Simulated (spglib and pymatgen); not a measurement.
```yaml
crystal:
  lattice:
    - [7.35727, 0.00000, 0.00000]
    - [-3.67864, 6.37158, 0.00000]
    - [0.00000, 0.00000, 4.55026]
  atoms:
    - { symbol: Y, position: [0.00000, 0.56708, 0.00000] }
    - { symbol: Y, position: [0.56708, 0.00000, 0.00000] }
    - { symbol: Y, position: [0.43292, 0.43292, 0.00000] }
    - { symbol: Mg, position: [0.75819, 0.75819, 0.50000] }
    - { symbol: Mg, position: [0.00000, 0.24181, 0.50000] }
    - { symbol: Mg, position: [0.24181, 0.00000, 0.50000] }
    - { symbol: Al, position: [0.66667, 0.33333, 0.50000] }
    - { symbol: Al, position: [0.33333, 0.66667, 0.50000] }
    - { symbol: Al, position: [0.00000, 0.00000, 0.00000] }
```

### Question
Write the same structure as an XYZ file.

### Answer

```xyz
9
Lattice="7.3573 0.0000 0.0000 -3.6786 6.3716 0.0000 0.0000 0.0000 4.5503" Properties=species:S:1:pos:R:3 pbc="T T T"
Y     -2.0861     3.6132     0.0000
Y      4.1722     0.0000     0.0000
Y      1.5926     2.7584     0.0000
Mg     2.7891     4.8309     2.2751
Mg    -0.8895     1.5407     2.2751
Mg     1.7791     0.0000     2.2751
Al     3.6786     2.1239     2.2751
Al     0.0000     4.2477     2.2751
Al     0.0000     0.0000     0.0000
```

Structure: Materials Project mp-13090, relaxed with DFT. (spglib and pymatgen; tolerance 0.01 Å.)
